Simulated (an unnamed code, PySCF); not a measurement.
Gas-phase reaction R1 → P1, each structure at its B3LYP-D3(BJ)/def2-TZVP stationary point, reached from a drawn start; harmonic modes at that level show minima.
R1, C5H5NO (SMILES O=c1cccc[nH]1) (charge 0, multiplicity 1):
```xyz
12

O      2.631     0.347     0.097
C      1.415     0.238     0.053
C      0.446     1.312     0.032
C     -0.890     1.065    -0.018
C     -1.399    -0.262    -0.052
C     -0.509    -1.286    -0.034
N      0.825    -1.038     0.016
H      0.843     2.316     0.059
H     -1.586     1.895    -0.032
H     -2.459    -0.460    -0.092
H     -0.801    -2.327    -0.058
H      1.485    -1.802     0.029
```
P1, C5H5NO (SMILES Oc1ccccn1) (charge 0, multiplicity 1):
```csv
atom,x (Å),y (Å),z (Å)
O,2.4958,0.1983,-0.2374
C,1.1614,0.0449,-0.0919
C,0.3217,1.1018,-0.4530
C,-1.0378,0.9179,-0.2937
C,-1.5148,-0.2915,0.2112
C,-0.5906,-1.2691,0.5356
N,0.7286,-1.1091,0.3885
H,2.9019,-0.6287,0.0612
H,0.7416,2.0190,-0.8399
H,-1.7253,1.7104,-0.5604
H,-2.5722,-0.4676,0.3480
H,-0.9104,-2.2264,0.9316
```

P less R. No zero-point or thermal terms. One arrangement of each flexible species, with no search for the lowest.

Correlated levels freeze the cores.

Codes used: unnamed code (Gaussian basis) for Hartree–Fock, density functionals and correlated methods; PySCF for the D3/D4 terms. No computed number here is a measurement.

Total energies in hartree:

```
structure  PBE/def2-TZVPP  B3LYP-D3(BJ)/def2-TZVPP  CCSD(T)/cc-pVTZ
---------  --------------  -----------------------  ---------------
R1            -323.264442              -323.673001      -322.974704
P1            -323.262069              -323.671855      -322.976954
```

**Question.** Work out the reaction energy at each level in kJ/mol (1 hartree = 2625.49964 kJ/mol), and say how far PBE/def2-TZVPP lies from CCSD(T)/cc-pVTZ.

**Answer.** 
- PBE/def2-TZVPP: (-323.262069) − (-323.264442) = 0.002373 hartree = 6.2 kJ/mol
- B3LYP-D3(BJ)/def2-TZVPP: (-323.671855) − (-323.673001) = 0.001146 hartree = 3.0 kJ/mol
- CCSD(T)/cc-pVTZ: (-322.976954) − (-322.974704) = -0.002250 hartree = -5.9 kJ/mol
PBE/def2-TZVPP less CCSD(T)/cc-pVTZ: 12.1 kJ/mol, and the two differ in sign. CCSD(T)/cc-pVTZ is the level counted from, the highest shown, and no exact or measured value.

The unnamed code is an electronic-structure program.
